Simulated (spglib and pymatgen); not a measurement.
Space group P2₁/m (No. 11); a = 5.837 Å, b = 8.237 Å, c = 6.079 Å, α = γ = 90.00°, β = 96.56°

| atom | site | symmetry | x | y | z |
|---|---|---|---|---|---|
| K | 2e | m | 0.5856 | 0.2500 | 0.0201 |
| K | 2e | m | 0.0005 | 0.7500 | 0.4001 |
| Mn | 2d | -1 | 0.5000 | 0.5000 | 0.5000 |
| H | 4f | 1 | 0.1339 | 0.1542 | 0.1260 |
| O | 2e | m | 0.0671 | 0.2500 | 0.0481 |
| F | 2e | m | 0.4494 | 0.2500 | 0.5324 |
| F | 4f | 1 | 0.2943 | 0.5062 | 0.2364 |
| F | 4f | 1 | 0.7428 | 0.0353 | 0.3368 |

Task: Generate every atomic position in the conventional cell.

Result: 22 atoms, in fractional coordinates:

| atom | x | y | z |
|---|---|---|---|
| K | 0.4144 | 0.7500 | 0.9799 |
| K | 0.5856 | 0.2500 | 0.0201 |
| K | 0.0005 | 0.7500 | 0.4001 |
| K | 0.9995 | 0.2500 | 0.5999 |
| Mn | 0.5000 | 0.0000 | 0.5000 |
| Mn | 0.5000 | 0.5000 | 0.5000 |
| H | 0.1339 | 0.1542 | 0.1260 |
| H | 0.1339 | 0.3458 | 0.1260 |
| H | 0.8661 | 0.6542 | 0.8740 |
| H | 0.8661 | 0.8458 | 0.8740 |
| O | 0.0671 | 0.2500 | 0.0481 |
| O | 0.9329 | 0.7500 | 0.9519 |
| F | 0.4494 | 0.2500 | 0.5324 |
| F | 0.5506 | 0.7500 | 0.4676 |
| F | 0.2943 | 0.5062 | 0.2364 |
| F | 0.2943 | 0.9938 | 0.2364 |
| F | 0.7057 | 0.0062 | 0.7636 |
| F | 0.7057 | 0.4938 | 0.7636 |
| F | 0.2572 | 0.5353 | 0.6632 |
| F | 0.2572 | 0.9647 | 0.6632 |
| F | 0.7428 | 0.0353 | 0.3368 |
| F | 0.7428 | 0.4647 | 0.3368 |

Coordinates from mp-696630 of the Materials Project (computed, not measured). By spglib and pymatgen, symprec 0.01 Å.
